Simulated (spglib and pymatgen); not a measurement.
# Cs3HgBr5: one structure

Space group Pnma (No. 62); a = 9.3863 Å, b = 11.3126 Å, c = 14.2089 Å, α = β = γ = 90.00°

| atom | site | symmetry | x | y | z |
|---|---|---|---|---|---|
| Cs | 4c | .m. | 0.4192 | 0.2500 | 0.4504 |
| Cs | 8d | 1 | 0.4173 | 0.0193 | 0.1680 |
| Hg | 4c | .m. | 0.1977 | 0.7500 | 0.3868 |
| Br | 4c | .m. | 0.1712 | 0.2500 | 0.2383 |
| Br | 8d | 1 | 0.1868 | 0.0482 | 0.9350 |
| Br | 4c | .m. | 0.0417 | 0.2500 | 0.5090 |
| Br | 4c | .m. | 0.1234 | 0.7500 | 0.2084 |

Task: Treat the ions as point charges Cs +1, Hg +2, Br -1: what are the Madelung potentials and the lattice sum per formula unit?

Result: Ewald energy -43.81 eV per Cs3HgBr5 (-4227 kJ/mol). Potentials: Cs (4c) -8.01 V, Cs (8d) -6.48 V, Hg (4c) -14.07 V, Br (4c at 0.171, 0.250, 0.238) 5.96 V, Br (8d) 8.02 V, Br (4c at 0.042, 0.250, 0.509) 7.97 V, Br (4c at 0.123, 0.750, 0.208) 8.54 V (zero of potential: the cell average). This is the point-charge term alone, without repulsion, polarisation or covalency.

The structure is the DFT-relaxed one (GGA, GGA+U or r2SCAN) of Materials Project entry mp-1202741. Worked out with spglib and pymatgen to 0.01 Å.
